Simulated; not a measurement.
**Parameter sweep on MgTi (P3m1, 6 atoms in the cell)**

```
CELL_PARAMETERS angstrom
      2.98510     0.00000     0.00000
     -1.49255     2.58517     0.00000
      0.00000     0.00000    15.14767
ATOMIC_POSITIONS crystal
  Mg 0.00000 0.00000 0.99430
  Mg 0.66667 0.33333 0.50927
  Mg 0.00000 0.00000 0.33203
  Ti 0.66667 0.33333 0.82125
  Ti 0.00000 0.00000 0.67766
  Ti 0.66667 0.33333 0.16549
```

Base run A: PBEsol, default PAW files made with PBE run with an electronic-structure code, self-consistent single point.

Its settings: kpoints.mp_grid.grid = 9 9 2; hamiltonian.xc = pbesol; hamiltonian.pseudopotentials = {kind: paw} (the program's default PAW files); scf.occupations.method = gaussian; scf.occupations.width = 0.1 eV.

The starting cell comes from a database of computed structures (which also holds hypothetical and non-ambient phases and stackings), without a prior relaxation at this level. Spin polarisation is off. The program's pressure includes its estimate of the finite-basis (Pulay) stress.

ΔF is the free energy per atom less that of run A. 

Run A gave: pressure (GPa) -1.96; largest force (eV/Å) 0.126; TS (meV/atom) 4.7.

Runs:
- B: scf.occupations.width = 0.002 eV
- C: scf.occupations.width = 0.01 eV
- D: scf.occupations.width = 0.025 eV
- E: scf.occupations.width = 0.05 eV
- F: scf.occupations.width = 0.15 eV
- G: scf.occupations.width = 0.2 eV
- H: scf.occupations.width = 0.3 eV
- I: scf.occupations.width = 0.5 eV
- J: scf.occupations.width = 0.8 eV

Q: What does run B change against A?

A: The free energy rises by 2.9 meV/atom, the pressure hardly changes (-1.96 to -1.97 GPa) and the largest force goes from 0.126 to 0.113 eV/Å.

Q: What does run C change against A?

A: The free energy rises by 2.8 meV/atom, the pressure stays at -1.96 GPa and the largest force goes from 0.126 to 0.118 eV/Å.

| run | ΔF (meV/atom) | pressure (GPa) | largest force (eV/Å) | TS (meV/atom) |
|---|---|---|---|---|
| A | 0.00 | -1.96 | 0.126 | 4.7 |
| B | 2.9 | -1.97 | 0.113 | 0.0 |
| C | 2.8 | -1.96 | 0.118 | 0.2 |
| D | 2.5 | -1.96 | 0.119 | 0.6 |
| E | 1.83 | -1.96 | 0.120 | 1.4 |
| F | -3.0 | -1.93 | 0.135 | 10.7 |
| G | -7.1 | -1.90 | 0.141 | 19.3 |
| H | -19.5 | -1.77 | 0.131 | 46.0 |
| I | -62.5 | -1.35 | 0.065 | 137.6 |
| J | -171.1 | -0.43 | 0.170 | 356.8 |

Keys are those of the program.
